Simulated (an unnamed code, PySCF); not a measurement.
Si(H)2(vinyl)2 (C₄H₈Si), SMILES C=C[SiH2]C=C. Atoms are numbered in the order given.

```xyz
13

Si     0.1069    -0.3251     0.5460
C     -1.5701    -0.1463    -0.2699
C     -2.6197     0.4237     0.3345
C      1.4341     0.5669    -0.4301
C      2.5002    -0.0534    -0.9500
H     -0.0089     0.2378     1.9261
H      0.5084    -1.7626     0.6300
H     -1.7027    -0.5146    -1.2968
H     -3.5934     0.5287    -0.1598
H     -2.5529     0.8133     1.3580
H      1.3336     1.6485    -0.5972
H      3.2649     0.4815    -1.5266
H      2.6585    -1.1315    -0.8211
```
Charge 0, spin multiplicity 1.

Geometry: ωB97X-D3(BJ)/def2-SVP. Other conformers were not sampled.

Two levels are set side by side: PBE-D3(BJ)/def2-SVP (unnamed code) and ωB97X-D3(BJ)/def2-SVP (PySCF). Each level has its own optimised geometry; the coordinates shown are those of the second. Frequencies come from the Hessian of PySCF at each geometry. Differences are taken from unrounded values.

| quantity | ωB97X-D3(BJ) |
|---|---|
| mean bond length (Å) | 1.333 |
| bond Si1–C2 (Å) | 1.874 |
| bond Si1–C4 (Å) | 1.874 |
| bond C2–C3 (Å) | 1.339 |
| bond C4–C5 (Å) | 1.339 |
| bond Si1–H6 (Å) | 1.495 |
| bond Si1–H7 (Å) | 1.495 |
| bond C2–H8 (Å) | 1.099 |
| bond C3–H9 (Å) | 1.097 |
| bond C3–H10 (Å) | 1.097 |
| bond C4–H11 (Å) | 1.099 |
| bond C5–H12 (Å) | 1.097 |
| bond C5–H13 (Å) | 1.097 |
| highest harmonic wavenumber (cm⁻¹) | 3239 |
| mean harmonic wavenumber (cm⁻¹) | 1369 |
| zero-point energy (kcal/mol) | 64.56 |

What does PBE-D3(BJ) give, and how far is it from ωB97X-D3(BJ)? (Estimate from the structure and the level; the computed values follow.)


| quantity | PBE-D3(BJ) | PBE-D3(BJ) minus ωB97X-D3(BJ) |
|---|---|---|
| mean bond length (Å) | 1.342 | 0.009 |
| bond Si1–C2 (Å) | 1.881 | 0.007 |
| bond Si1–C4 (Å) | 1.881 | 0.007 |
| bond C2–C3 (Å) | 1.348 | 0.010 |
| bond C4–C5 (Å) | 1.348 | 0.010 |
| bond Si1–H6 (Å) | 1.508 | 0.013 |
| bond Si1–H7 (Å) | 1.508 | 0.013 |
| bond C2–H8 (Å) | 1.107 | 0.008 |
| bond C3–H9 (Å) | 1.104 | 0.007 |
| bond C3–H10 (Å) | 1.104 | 0.007 |
| bond C4–H11 (Å) | 1.107 | 0.008 |
| bond C5–H12 (Å) | 1.104 | 0.007 |
| bond C5–H13 (Å) | 1.104 | 0.007 |
| highest harmonic wavenumber (cm⁻¹) | 3138 | -101 |
| mean harmonic wavenumber (cm⁻¹) | 1312 | -57 |
| zero-point energy (kcal/mol) | 61.87 | -2.69 |

Exact exchange shortens and stiffens bonds; PBE has none. Differences between two approximate levels are no errors against the true value.
